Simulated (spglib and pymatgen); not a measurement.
Space group Fmmm (No. 69); a = 5.7378 Å, b = 9.4926 Å, c = 9.8790 Å, α = β = γ = 90.00°

```tsv
atom	site	symmetry	x	y	z
Nb	8f	222	0.2500	0.2500	0.2500
Sn	8h	m2m	0.0000	0.3465	0.0000
Sb	8i	mm2	0.0000	0.0000	0.1509
```

In the conventional cell, repeated periodically, the Sn atom at (0.0000, 0.3465, 0.0000) of the first cell is replaced by Sc; no atom relaxes.

What space group results, and how do the sites split?

Orthorhombic, point group mm2 (order 4, from 8), Pearson symbol oP24. Sites in one of the equivalent settings:

Space group Pmm2 (No. 25); a = 5.7378 Å, b = 9.8790 Å, c = 9.4926 Å, α = β = γ = 90.00°

```tsv
atom	site	symmetry	x	y	z
Nb	4i	1	0.7500	0.7500	0.7500
Nb	4i	1	0.2500	0.2500	0.2500
Sn	1c	mm2	0.5000	0.0000	0.1535
Sn	1c	mm2	0.5000	0.0000	0.8465
Sb	2g	m..	0.0000	0.1509	0.0000
Sb	2h	m..	0.5000	0.3491	0.0000
Sn	1d	mm2	0.5000	0.5000	0.6535
Sn	1d	mm2	0.5000	0.5000	0.3465
Sb	2g	m..	0.0000	0.3491	0.5000
Sb	2h	m..	0.5000	0.1509	0.5000
Sn	1b	mm2	0.0000	0.5000	0.1535
Sn	1b	mm2	0.0000	0.5000	0.8465
Sc	1a	mm2	0.0000	0.0000	0.6535
Sn	1a	mm2	0.0000	0.0000	0.3465
```

Structure: Materials Project mp-1220345, relaxed with DFT. By spglib and pymatgen, symprec 0.01 Å.
